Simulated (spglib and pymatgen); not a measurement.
# Mn$_{3}$Fe in Pmmm

Space group Pmmm (No. 47); a = 2.693 Å, b = 3.765 Å, c = 5.277 Å, α = β = γ = 90.00°

```json
[
 {"atom": "Mn", "site": "1c", "symmetry": "mmm", "x": "0.0000", "y": "0.0000", "z": "0.5000"},
 {"atom": "Mn", "site": "2t", "symmetry": "mm2", "x": "0.5000", "y": "0.5000", "z": "0.2461"},
 {"atom": "Fe", "site": "1a", "symmetry": "mmm", "x": "0.0000", "y": "0.0000", "z": "0.0000"}
]
```

The cell is strained by -2 % along [001]; perpendicular directions and fractional coordinates are kept.

### Question
Give the symmetry of the changed crystal and its independent sites.

### Answer
Orthorhombic, point group mmm (order 8, from 8), Pearson symbol oP4. Geometry alone; nothing is said of energy. Sites in one of the equivalent settings:

Space group Pmmm (No. 47); a = 2.693 Å, b = 3.765 Å, c = 5.172 Å, α = β = γ = 90.00°

```
atom  site  symmetry       x       y       z
----  ----  --------  ------  ------  ------
Mn      1c       mmm  0.0000  0.0000  0.5000
Mn      2t       mm2  0.5000  0.5000  0.2461
Fe      1a       mmm  0.0000  0.0000  0.0000
```

The structure is the DFT-relaxed one (GGA, GGA+U or r2SCAN) of Materials Project entry mp-999545. (spglib and pymatgen; tolerance 0.01 Å.)
